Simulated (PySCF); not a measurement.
Gas-phase reaction: 2 Al(CH3)2NH2 + 4 CH3NH2 = Al2H6 + 4 (CH3)2NH + N2H2

Method: PySCF energies plus ideal-gas RRHO corrections (1 bar). † marks an energy on the PBE0/def2-TZVP geometry and frequencies; other levels use their own. MP2 freezes the core. All species are closed-shell singlets. Al(CH3)2NH2, Al2H6: computed as isolated molecules; such fragments, hydroxides, amides, oligomers or adducts are transient or little studied in the gas. MP2 isn't extrapolated to the basis-set limit.

PBE0/def2-QZVP† gives ΔH°(298 K) = 598 kJ.

Problem. What do ωB97M-V/def2-TZVP†, MP2/def2-TZVPP†, PBE/def2-SVP give?

Solution. ωB97M-V/def2-TZVP†: 587 kJ; MP2/def2-TZVPP†: 627 kJ; PBE/def2-SVP: 494 kJ. For scale, ΔH°(298 K) is 598 kJ at this level, 587 kJ at ωB97M-V/def2-TZVP†, and runs from 474 to 627 kJ over the 18 levels computed.
